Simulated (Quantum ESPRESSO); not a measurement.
Worked example: self-consistent single point of RuO2 (P4_2/mnm, 6 atoms in the cell) in Quantum ESPRESSO.

Method of the run: PBE, GBRV 1.5 ultrasoft (PBE) pseudopotentials (plane waves; Quantum ESPRESSO).

```yaml
crystal:
  lattice:
    - [4.55736, 0.00000, 0.00000]
    - [0.00000, 4.55736, 0.00000]
    - [0.00000, 0.00000, 3.16330]
  atoms:
    - { symbol: Ru, position: [0.50000, 0.50000, 0.50000] }
    - { symbol: Ru, position: [0.00000, 0.00000, 0.00000] }
    - { symbol: O, position: [0.80544, 0.19456, 0.50000] }
    - { symbol: O, position: [0.19456, 0.80544, 0.50000] }
    - { symbol: O, position: [0.30544, 0.30544, 0.00000] }
    - { symbol: O, position: [0.69456, 0.69456, 0.00000] }
```

Reference input (self-consistent single point, DFT, PBE, plane waves, GBRV 1.5 ultrasoft (PBE) pseudopotentials): ecutwfc = 40 Ry; ecutrho = 320 Ry; occupations = smearing; smearing = methfessel-paxton; degauss = 0.0073499 Ry; potentials = {Ru: ru_pbe_v1.2.uspp.F.UPF, O: o_pbe_v1.2.uspp.F.UPF}; K_POINTS = automatic 8 8 10 0 0 0; conv_thr = 1e-10 Ry. This run's input differs from it in these lines:

```diff
@@ -33,3 +33,3 @@
 K_POINTS automatic
-8 8 10  0 0 0
+8 8 10  0 0 1
```

The program printed (abridged):

```
     Self-consistent Calculation

     iteration #  1     ecut=    40.00 Ry     beta= 0.70

     negative rho (up, down):  1.559E-01 0.000E+00

     total energy              =    -515.64108452 Ry
     estimated scf accuracy    <       3.38429270 Ry

     iteration #  2     ecut=    40.00 Ry     beta= 0.70

     negative rho (up, down):  1.548E-01 0.000E+00

     total energy              =    -514.34974581 Ry
     estimated scf accuracy    <      20.48374960 Ry

     iteration #  3     ecut=    40.00 Ry     beta= 0.70

     negative rho (up, down):  1.553E-01 0.000E+00

     total energy              =    -517.55323617 Ry
     estimated scf accuracy    <       0.20185945 Ry

   [... 6 blocks of this kind left out ...]

     iteration # 10     ecut=    40.00 Ry     beta= 0.70

     negative rho (up, down):  1.570E-01 0.000E+00

     total energy              =    -517.58160719 Ry
     estimated scf accuracy    <          4.3E-10 Ry

     iteration # 11     ecut=    40.00 Ry     beta= 0.70

     negative rho (up, down):  1.570E-01 0.000E+00
     End of self-consistent calculation

     the Fermi energy is    12.1391 ev

!    total energy              =    -517.58160719 Ry
     estimated scf accuracy    <          1.1E-11 Ry
     smearing contrib. (-TS)   =      -0.00020695 Ry
     internal energy E=F+TS    =    -517.58140023 Ry

     convergence has been achieved in  11 iterations

     negative rho (up, down):  1.570E-01 0.000E+00

     Forces acting on atoms (cartesian axes, Ry/au):

     atom    1 type  1   force =     0.00000000    0.00000000   -0.00000000
     atom    2 type  1   force =     0.00000000    0.00000000   -0.00000000
     atom    3 type  2   force =     0.00288896   -0.00288896   -0.00000000
     atom    4 type  2   force =    -0.00288896    0.00288896   -0.00000000
     atom    5 type  2   force =     0.00288896    0.00288896    0.00000000
   [... lines left out ...]
     Total force =     0.008171     Total SCF correction =     0.000000
   [... lines left out ...]

     negative rho (up, down):  1.570E-01 0.000E+00
          total   stress  (Ry/bohr**3)                   (kbar)     P=      -70.97
  -0.00039536   0.00000000   0.00000000          -58.16        0.00        0.00
   0.00000000  -0.00039536   0.00000000            0.00      -58.16        0.00
   0.00000000   0.00000000  -0.00065655            0.00        0.00      -96.58

   JOB DONE.
```

The run converged in 11 iterations. Against the reference run the free energy hardly moves (within 1 meV/atom), the pressure hardly changes (-7.11 to -7.10 GPa) and the largest force goes from 0.101 to 0.105 eV/Å.

The starting cell comes from a database of computed structures (which also holds hypothetical and non-ambient phases and stackings), without a prior relaxation at this level. Its lattice was rescaled by a random factor within 2.5 % of one. Spin polarisation is off.

Cost on one core of a shared machine: roughly 70 s.
